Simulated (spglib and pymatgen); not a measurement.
# EuGe$_{3}$ in P6₃/mmc

Space group P6₃/mmc (No. 194); a = b = 6.377 Å, c = 4.973 Å, α = β = 90.00°, γ = 120.00°

```tsv
atom	site	symmetry	x	y	z
Eu	2d	-6m2	0.6667	0.3333	0.2500
Ge	6h	mm2	0.1377	0.2753	0.2500
```

Task: Do the factor-group analysis of the Γ-point phonons.

Result: Point group 6/mmm, 8 atoms in the primitive cell, 24 modes. Γ = A1g + A2g + 2B1g + E1g + 3E2g + 2A2u + B1u + B2u + 3E1u + E2u. Acoustic: A2u + E1u. IR active: A2u + 2E1u. Raman active: A1g + E1g + 3E2g. Silent: A2g + 2B1g + B1u + B2u + E2u. (Labels as in phonopy's character tables, standard setting.)

Coordinates from mp-1078610 of the Materials Project (computed, not measured). (spglib and pymatgen; tolerance 0.01 Å.)
